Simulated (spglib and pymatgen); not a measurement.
## KSi2HO5: a form to analyse

Space group C2/m (No. 12); a = 14.7913 Å, b = 8.4738 Å, c = 9.8944 Å, α = 90.00°, β = 122.95°, γ = 90.00°

```json
[
 {"atom": "K", "site": "2a", "symmetry": "2/m", "x": "0.0000", "y": "0.0000", "z": "0.0000"},
 {"atom": "K", "site": "2c", "symmetry": "2/m", "x": "0.5000", "y": "0.5000", "z": "0.5000"},
 {"atom": "K", "site": "4i", "symmetry": "m", "x": "0.1802", "y": "0.5000", "z": "0.0192"},
 {"atom": "Si", "site": "8j", "symmetry": "1", "x": "0.3023", "y": "0.1864", "z": "0.3237"},
 {"atom": "Si", "site": "8j", "symmetry": "1", "x": "0.0948", "y": "0.3128", "z": "0.2975"},
 {"atom": "H", "site": "8j", "symmetry": "1", "x": "0.4155", "y": "0.2682", "z": "0.2012"},
 {"atom": "O", "site": "8j", "symmetry": "1", "x": "0.3388", "y": "0.3001", "z": "0.2334"},
 {"atom": "O", "site": "8j", "symmetry": "1", "x": "0.4734", "y": "0.2465", "z": "0.1668"},
 {"atom": "O", "site": "8j", "symmetry": "1", "x": "0.1745", "y": "0.2117", "z": "0.2628"},
 {"atom": "O", "site": "8j", "symmetry": "1", "x": "0.1243", "y": "0.2805", "z": "0.4800"},
 {"atom": "O", "site": "4i", "symmetry": "m", "x": "0.1108", "y": "0.5000", "z": "0.2712"},
 {"atom": "O", "site": "4i", "symmetry": "m", "x": "0.3130", "y": "0.0000", "z": "0.2891"}
]
```

Primitive lattice vectors (Å):
```
 7.3956  -4.2369   0.0000
 7.3956   4.2369   0.0000
-5.3817   0.0000   8.3028
```

Question: Compute the reciprocal basis b1, b2, b3 (a_i·b_j = 2π δ_ij).

Answer: rows in 1/Å:
```
 0.4248  -0.7415   0.2753
 0.4248   0.7415   0.2753
 0.0000   0.0000   0.7568
```

Zone volume 0.4767 Å⁻³.

Question: Reduce the Γ-centred 6×6×6 Monkhorst–Pack mesh by symmetry and time reversal: how many points are left?

Answer: 68 of 216.

Structure: Materials Project mp-1201235, relaxed with DFT. (spglib and pymatgen; tolerance 0.01 Å.)
